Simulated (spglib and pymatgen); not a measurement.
# Gd(NiAs)$_{2}$: one structure

This cell was written in a non-standard basis with a shifted origin.

```
Gd(NiAs)2
1.0
   -2.01562     2.01562     4.95234
    2.01562    -2.01562     4.95234
    6.04686    -2.01562    -4.95234
As Gd Ni
2 1 2
Cartesian
  4.45817  -2.13222   1.38492
  2.44255  -0.11660   3.74937
  2.44255  -0.11660   0.09097
  0.42693  -0.11660   2.56714
  0.42693  -0.11660   7.51948
```

Q: What is the symmetry of this crystal? Give space group, standard cell and sites.

A: Tetragonal, point group 4/mmm, Pearson symbol tI10; the primitive cell holds 5 atoms. Sites, in one of the equivalent choices of origin:

Space group I4/mmm (No. 139); a = 4.031 Å, b = 4.031 Å, c = 9.905 Å, α = 90.00°, β = 90.00°, γ = 90.00°

| atom | site | symmetry | x | y | z |
|---|---|---|---|---|---|
| Gd | 2a | 4/mmm | 0.0000 | 0.0000 | 0.0000 |
| Ni | 4d | -4m2 | 0.0000 | 0.5000 | 0.2500 |
| As | 4e | 4mm | 0.0000 | 0.0000 | 0.3694 |

Structure: Materials Project mp-582433, relaxed with DFT. Analysis: spglib and pymatgen, 0.01 Å.
